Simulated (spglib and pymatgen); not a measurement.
K$_{2}$SnH$_{12}$N$_{6}$: trigonal, a = 6.5414 Å, b = 6.5414 Å, c = 20.1162 Å, α = 90.00°, β = 90.00°, γ = 120.00°.

Q: Compute d for (2 0 -1) and (023) and their interplanar angle.

A: d(2 0 -1) = 2.805 Å, d(023) = 2.609 Å, angle between normals 66.3°; both lie in the zone [1 -3 2].

Q: Give the spacings of the planes (131) and (122) and the angle between them.

A: d(131) = 1.566 Å, d(122) = 2.094 Å, angle between normals 9.1°; both lie in the zone [4 -1 -1].

Q: Compute d for (102) and (0 2 -1) and their interplanar angle.

A: d(102) = 4.936 Å, d(0 2 -1) = 2.805 Å, angle between normals 68.7°; both lie in the zone [-4 1 2].

The structure is the DFT-relaxed one (GGA, GGA+U or r2SCAN) of Materials Project entry mp-643371. Worked out with spglib and pymatgen to 0.01 Å.
